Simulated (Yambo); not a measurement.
Yambo run on KTlO$_{2}$ (space group R-3m, No. 166). The wavefunctions come from this Quantum ESPRESSO step (PBE, PseudoDojo stringent norm-conserving files, scalar-relativistic):

```
&CONTROL
  calculation = 'nscf'
  pseudo_dir = './pseudo'
  outdir = './out'
/
&SYSTEM
  ibrav = 0
  nat = 4
  ntyp = 3
  ecutwfc = 92.0
  ecutrho = 368.0
  occupations = 'fixed'
  force_symmorphic = .true.
  nbnd = 283
/
&ELECTRONS
  conv_thr = 4e-09
  diago_full_acc = .true.
  diago_thr_init = 1e-08
/
ATOMIC_SPECIES
O 15.9990 O.upf
K 39.0983 K.upf
Tl 204.3800 Tl.upf
CELL_PARAMETERS angstrom
  1.724378721160   0.995570518846   6.054406682000
 -1.724378721160   0.995570518846   6.054406682000
 -0.000000000000  -1.991141037693   6.054406682000
ATOMIC_POSITIONS crystal
O   0.732672697800   0.732672697800   0.732672697800
O   0.267327302200   0.267327302200   0.267327302200
K   0.500000000000   0.500000000000   0.500000000000
Tl   0.000000000000   0.000000000000   0.000000000000
K_POINTS automatic
4 4 4 0 0 0
```

Yambo input:

```
rim_cut
gw0
dyson
el_el_corr
HF_and_locXC
ppa
em1d
RandQpts= 1000000
RandGvec= 1 Ry
EXXRLvcs= 92 Ry
VXCRLvcs= 368 Ry
Chimod= "HARTREE"
% BndsRnXp
 5 | 281 |
%
NGsBlkXp= 15 Ry
% LongDrXp
 1.0 | 1.0 | 1.0 |
%
PPAPntXp= 27.2114 eV
% GbndRnge
 1 | 281 |
%
GTermKind= "BG"
DysSolver= "n"
ExtendOut
% QPkrange
 1 | 1 | 21 | 22 |
 3 | 3 | 21 | 22 |
 7 | 7 | 21 | 22 |
 13 | 13 | 21 | 22 |
%
```

k points by index: 1 = Γ, 3 = L, 7 = F, 13 = Z.

Resulting energies as the program prints them:

```
#    K-point    Band    Eo [eV]    E [eV]    E-Eo [eV]    Vxc [eV]    Vnlxc [eV]    Sc|Eo [eV]    Sc|E [eV]    dSc/dw|Eo [eV]    Re(Z)    Im(Z)
#
    1    21    -0.124651    -0.583202    -0.458551    -20.25153    -24.75051    3.900796    4.040426    -8.283796    0.766619    -0.001379
    1    22    1.025225    1.437498    0.412273    -15.22373    -12.89800    -1.815054    -1.913458    -6.494506    0.807317    -0.001118
    3    21    -0.019169    -0.479034    -0.459865    -20.38046    -24.88487    3.903843    4.044541    -8.323380    0.765766    -0.001361
    3    22    3.800354    4.772954    0.972600    -18.42755    -14.22839    -2.975070    -3.226566    -7.034784    0.794570    -0.003067
    7    21    -0.175483    -0.647835    -0.472352    -20.07606    -24.60500    3.912633    4.056591    -8.291108    0.766462    -0.001372
    7    22    3.580305    4.502888    0.922583    -17.65738    -13.48957    -3.018026    -3.245223    -6.700732    0.802408    -0.001007
    13    21    0.000000    -0.446025    -0.446025    -20.52252    -25.00286    3.897957    4.034323    -8.317307    0.765896    -0.001369
    13    22    2.030384    2.675160    0.644776    -17.87602    -15.39551    -1.666843    -1.835731    -7.127263    0.792441    -0.001063
```
(The two width columns are left out.) Convergence of these settings isn't established.

Spin-orbit coupling is not included.

Geometry relaxed with PBEsol.

The structure is a Materials Project entry; no match was found in the copy of COD used, and its stability was not checked.
